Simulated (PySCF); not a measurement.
Gas-phase reaction: ZrCl4 + O3 → ZrOCl2 + 2 ClO

Energies from PySCF, thermal terms from the rigid-rotor harmonic-oscillator model, ideal gas at 1 bar. † marks an energy on the PBE0/def2-TZVP geometry and frequencies; other levels use their own. Open shells (unrestricted): ClO (multiplicity 2, electronic degeneracy 4); the rest are closed-shell singlets. Spin-orbit splitting is ignored; it lowers the true energy and changes the entropy of ClO. Zr: scalar-relativistic def2 core potential, no spin-orbit coupling. ZrOCl2: computed as isolated molecules; such fragments, hydroxides, amides, oligomers or adducts are transient or little studied in the gas. The harmonic model lacks anharmonicity and excited electronic states, which grow with temperature; levels with a mode under 35 cm⁻¹ are left out. Strong static correlation: O3. Soft modes under 120 cm⁻¹ make the harmonic entropy rough for ZrCl4, ZrOCl2.

```json
[
 {"level": "BLYP/def2-TZVP†", "ΔE electronic, kJ": "290", "ΔH°(298 K), kJ": "282", "ΔS°(298 K), J/K": "188", "ΔG°(1600 K), kJ": "-13"},
 {"level": "PBE/def2-TZVP†", "ΔE electronic, kJ": "323", "ΔH°(298 K), kJ": "315", "ΔS°(298 K), J/K": "188", "ΔG°(1600 K), kJ": "19"},
 {"level": "PBE0/def2-QZVP†", "ΔE electronic, kJ": "282", "ΔH°(298 K), kJ": "274", "ΔS°(298 K), J/K": "188", "ΔG°(1600 K), kJ": "-22"},
 {"level": "PBE0/def2-TZVP", "ΔE electronic, kJ": "291", "ΔH°(298 K), kJ": "284", "ΔS°(298 K), J/K": "188", "ΔG°(1600 K), kJ": "-12"},
 {"level": "ωB97X-V/def2-TZVP†", "ΔE electronic, kJ": "291", "ΔH°(298 K), kJ": "284", "ΔS°(298 K), J/K": "188", "ΔG°(1600 K), kJ": "-12"}
]
```
ΔH° is lowest at PBE0/def2-QZVP† and highest at PBE/def2-TZVP†. No reference value is set beside these.
